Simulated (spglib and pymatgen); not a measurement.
Space group P4/mmm (No. 123); a = b = 3.565 Å, c = 7.046 Å, α = β = γ = 90.00°

```json
[
 {"atom": "Ti", "site": "1b", "symmetry": "4/mmm", "x": "0.0000", "y": "0.0000", "z": "0.5000"},
 {"atom": "Ga", "site": "1a", "symmetry": "4/mmm", "x": "0.0000", "y": "0.0000", "z": "0.0000"},
 {"atom": "Ni", "site": "1c", "symmetry": "4/mmm", "x": "0.5000", "y": "0.5000", "z": "0.0000"},
 {"atom": "Ni", "site": "1d", "symmetry": "4/mmm", "x": "0.5000", "y": "0.5000", "z": "0.5000"},
 {"atom": "Ni", "site": "4i", "symmetry": "2mm.", "x": "0.0000", "y": "0.5000", "z": "0.2481"}
]
```

In a 2×2×2 supercell of the conventional cell, repeated periodically, the Ti atom at (0.0000, 0.0000, 0.5000) of the first cell is removed; no atom relaxes.

Task: What space group results, and how do the sites split?

Result: Tetragonal, point group 4/mmm (order 16, from 16), Pearson symbol tP63. Geometry alone; nothing is said of energy. Sites in one of the equivalent settings:

Space group P4/mmm (No. 123); a = b = 7.1301 Å, c = 14.0921 Å, α = β = γ = 90.00°

```json
[
 {"atom": "Ti", "site": "1b", "symmetry": "4/mmm", "x": "0.0000", "y": "0.0000", "z": "0.5000"},
 {"atom": "Ti", "site": "2f", "symmetry": "mmm.", "x": "0.0000", "y": "0.5000", "z": "0.0000"},
 {"atom": "Ti", "site": "2e", "symmetry": "mmm.", "x": "0.0000", "y": "0.5000", "z": "0.5000"},
 {"atom": "Ti", "site": "1c", "symmetry": "4/mmm", "x": "0.5000", "y": "0.5000", "z": "0.0000"},
 {"atom": "Ti", "site": "1d", "symmetry": "4/mmm", "x": "0.5000", "y": "0.5000", "z": "0.5000"},
 {"atom": "Ga", "site": "2g", "symmetry": "4mm", "x": "0.0000", "y": "0.0000", "z": "0.2500"},
 {"atom": "Ga", "site": "4i", "symmetry": "2mm.", "x": "0.0000", "y": "0.5000", "z": "0.2500"},
 {"atom": "Ga", "site": "2h", "symmetry": "4mm", "x": "0.5000", "y": "0.5000", "z": "0.2500"},
 {"atom": "Ni", "site": "8r", "symmetry": "..m", "x": "0.2500", "y": "0.2500", "z": "0.2500"},
 {"atom": "Ni", "site": "4j", "symmetry": "m.2m", "x": "0.2500", "y": "0.2500", "z": "0.0000"},
 {"atom": "Ni", "site": "4k", "symmetry": "m.2m", "x": "0.2500", "y": "0.2500", "z": "0.5000"},
 {"atom": "Ni", "site": "8s", "symmetry": ".m.", "x": "0.0000", "y": "0.2500", "z": "0.1260"},
 {"atom": "Ni", "site": "8s", "symmetry": ".m.", "x": "0.0000", "y": "0.2500", "z": "0.3740"},
 {"atom": "Ni", "site": "8t", "symmetry": ".m.", "x": "0.2500", "y": "0.5000", "z": "0.1260"},
 {"atom": "Ni", "site": "8t", "symmetry": ".m.", "x": "0.2500", "y": "0.5000", "z": "0.3740"}
]
```

Structure: Materials Project mp-1216876, relaxed with DFT. Analysis: spglib and pymatgen, 0.01 Å.
